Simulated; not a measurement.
Related cells compared by their volume per atom.

Cell A: S (Fddd), 32 atoms in the cell, k-point mesh 4×4×4 on the run's own vectors.
```yaml
crystal:
  lattice:
    - [5.16054, 6.34619, 0.00000]
    - [5.16054, -6.34619, 0.00000]
    - [-5.16054, 0.00000, -12.18749]
  atoms:
    - { symbol: S, position: [0.77455, 0.11507, 0.35155] }
    - { symbol: S, position: [0.57700, 0.23648, 0.35155] }
    - { symbol: S, position: [0.76352, 0.42300, 0.64845] }
    - { symbol: S, position: [0.88493, 0.22545, 0.64845] }
    - { symbol: S, position: [0.47545, 0.63493, 0.14845] }
    - { symbol: S, position: [0.67300, 0.51352, 0.14845] }
    - { symbol: S, position: [0.48648, 0.32700, 0.85155] }
    - { symbol: S, position: [0.36507, 0.52455, 0.85155] }
    - { symbol: S, position: [0.90221, 0.18251, 0.24464] }
    - { symbol: S, position: [0.34243, 0.06213, 0.24464] }
    - { symbol: S, position: [0.93787, 0.65757, 0.75536] }
    - { symbol: S, position: [0.81749, 0.09779, 0.75536] }
    - { symbol: S, position: [0.34779, 0.56749, 0.25536] }
    - { symbol: S, position: [0.90757, 0.68787, 0.25536] }
    - { symbol: S, position: [0.31213, 0.09243, 0.74464] }
    - { symbol: S, position: [0.43251, 0.65221, 0.74464] }
    - { symbol: S, position: [0.80070, 0.98112, 0.09746] }
    - { symbol: S, position: [0.29676, 0.11634, 0.09746] }
    - { symbol: S, position: [0.88366, 0.70324, 0.90254] }
    - { symbol: S, position: [0.01888, 0.19930, 0.90254] }
    - { symbol: S, position: [0.44930, 0.76888, 0.40254] }
    - { symbol: S, position: [0.95324, 0.63366, 0.40254] }
    - { symbol: S, position: [0.36634, 0.04676, 0.59746] }
    - { symbol: S, position: [0.23112, 0.55070, 0.59746] }
    - { symbol: S, position: [0.61973, 0.04955, 0.98866] }
    - { symbol: S, position: [0.36892, 0.93910, 0.98866] }
    - { symbol: S, position: [0.06090, 0.63108, 0.01134] }
    - { symbol: S, position: [0.95045, 0.38027, 0.01134] }
    - { symbol: S, position: [0.63027, 0.70045, 0.51134] }
    - { symbol: S, position: [0.88108, 0.81090, 0.51134] }
    - { symbol: S, position: [0.18910, 0.11892, 0.48866] }
    - { symbol: S, position: [0.29955, 0.36973, 0.48866] }
```

Cell B: S (P3₂21), 9 atoms in the cell; this is a cell whose start was taken from, or built on, an entry of a structure database, and that this text hasn't matched to a measured one, k-point mesh 8×6×6 on the run's own vectors.
```
CELL_PARAMETERS angstrom
      0.00000     0.00000     4.38130
      7.45360     0.00000     0.00000
     -3.72680     6.45501     0.00000
ATOMIC_POSITIONS crystal
  S  0.50000 0.11499 0.11499
  S  0.16667 0.88501 0.00000
  S  0.83333 0.00000 0.88501
  S  0.73822 0.45545 0.68577
  S  0.40489 0.31423 0.76968
  S  0.07156 0.23032 0.54455
  S  0.26178 0.68577 0.45545
  S  0.59511 0.76968 0.31423
  S  0.92844 0.54455 0.23032
```

Plane-wave PAW calculations with the program, its default PAW set. Each column's cells are at rest at that level. No structure search was made; lower ones may exist. Larger cells are relaxed from a start prepared with the learned potential CHGNet, on a coarser mesh till forces fall under 0.03 eV/Å, which some starts already meet. The meshes named are those of the closing points.

Values (Å³):

| cell | PBE+D3(BJ) | r2SCAN+D4 (own geometry) |
|---|---|---|
| A | 24.95 | 25.60 |
| B | 23.42 | 24.29 |

With PBE+D3(BJ) the value of A exceeds that of B by 1.53 Å³. With r2SCAN+D4 (own geometry) the value of A exceeds that of B by 1.31 Å³.
